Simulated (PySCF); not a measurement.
Gas-phase reaction: 2 SiHF₃ + 2 SiH₂F → Si₂H₆ + 2 SiF₄

Computed with PySCF and rigid-rotor harmonic-oscillator thermochemistry at 1 bar. † marks an energy on the PBE0/def2-TZVP geometry and frequencies; other levels use their own. MP2 freezes the core. 6-31G* has spherical d functions here. Open shells (unrestricted): SiH₂F (multiplicity 2); the rest are closed-shell singlets. SiH₂F: computed as isolated molecules; such fragments, hydroxides, amides, oligomers or adducts are transient or little studied in the gas. MP2 isn't extrapolated to the basis-set limit.

MP2/def2-SVP† gives ΔH°(298 K) = -366 kJ.

Question: What do HF/6-31G*, BLYP/def2-TZVP†, PBE0/def2-QZVP† give?

Answer: HF/6-31G*: -313 kJ; BLYP/def2-TZVP†: -325 kJ; PBE0/def2-QZVP†: -363 kJ. For scale, ΔH°(298 K) is -366 kJ at this level, -384 kJ at ωB97M-V/def2-TZVP†, and runs from -410 to -294 kJ over the 19 levels computed.
